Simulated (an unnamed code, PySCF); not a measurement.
Process, species as SMILES: C[Si](C)(F)F [difluoro(dimethyl)silane] + 3 [SiH4] (SiH4) -> 2 C[SiH3] + 2 F[SiH3] [fluorosilane]
Geometries: B3LYP-D3(BJ)/def2-TZVP minima from the unnamed code. Frequencies are from the unnamed code or PySCF.

Wanted: bond separation energy (enthalpy at 298 K, with B3LYP-D3(BJ) rigid-rotor harmonic-oscillator terms), in eV. Cores are frozen in the correlated levels unless marked. No spin-orbit coupling. Non-relativistic. CBS(X,Y): correlation extrapolated as X^-3; Hartree-Fock from the larger set. [CCSD(T)-MP2]/basis is that difference in the basis named.

```tsv
level	program	bond separation energy (eV)
revPBE-D4/def2-TZVPD	unnamed code + dftd4	0.71
BHLYP-D4/def2-TZVPD	unnamed code + dftd4	(withheld)
SCS-MP2/aug-cc-pV(T+d)Z	unnamed code	0.60
CCSD/6-31G*	unnamed code	(withheld)
RI-MP2/CBS(cc-pV(T+d)Z,cc-pV(Q+d)Z)+[CCSD(T)-MP2]/cc-pV(T+d)Z	unnamed code	0.65
```

Task: Some entries are withheld; supply them.

Result: 
- BHLYP-D4/def2-TZVPD, bond separation energy (eV): 0.67
- CCSD/6-31G*, bond separation energy (eV): 0.88
